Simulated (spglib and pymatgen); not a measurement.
**Ba2LaCu3O7 in Pmmm**

```cif
data_Ba2Cu3LaO7
_chemical_formula_sum 'Ba2 La1 Cu3 O7'
_space_group_name_H-M_alt 'Pmmm'
_space_group_IT_number 47
_space_group_name_Hall '-P 2 2'
_cell_length_a 3.91203
_cell_length_b 3.97858
_cell_length_c 11.90093
_cell_angle_alpha 90.000
_cell_angle_beta 90.000
_cell_angle_gamma 90.000
loop_
_space_group_symop_operation_xyz
  'x, y, z'
  '-x, -y, -z'
  '-x, -y, z'
  'x, y, -z'
  'x, -y, -z'
  '-x, y, z'
  '-x, y, -z'
  'x, -y, z'
loop_
_atom_site_label
_atom_site_type_symbol
_atom_site_symmetry_multiplicity
_atom_site_Wyckoff_symbol
_atom_site_fract_x
_atom_site_fract_y
_atom_site_fract_z
_atom_site_occupancy
Ba1 Ba 2 q 0.00000 0.00000 0.17902 1
La1 La 1 c 0.00000 0.00000 0.50000 1
Cu1 Cu 2 t 0.50000 0.50000 0.34431 1
Cu2 Cu 1 f 0.50000 0.50000 0.00000 1
O1 O 2 t 0.50000 0.50000 0.15760 1
O2 O 1 b 0.50000 0.00000 0.00000 1
O3 O 2 s 0.50000 0.00000 0.36632 1
O4 O 2 r 0.00000 0.50000 0.36906 1
```

Task: How many optical modes are there at Γ, of which symmetry, and which show in IR and Raman spectra?

Result: Point group mmm, 13 atoms in the primitive cell, 39 modes. Γ = 5Ag + 5B2g + 5B3g + 8B1u + 8B2u + 8B3u. Acoustic: B1u + B2u + B3u. IR active: 7B1u + 7B2u + 7B3u. Raman active: 5Ag + 5B2g + 5B3g. Silent: none. (Labels as in phonopy's character tables, standard setting.)

Coordinates from mp-622210 of the Materials Project (computed, not measured). By spglib and pymatgen, symprec 0.01 Å.
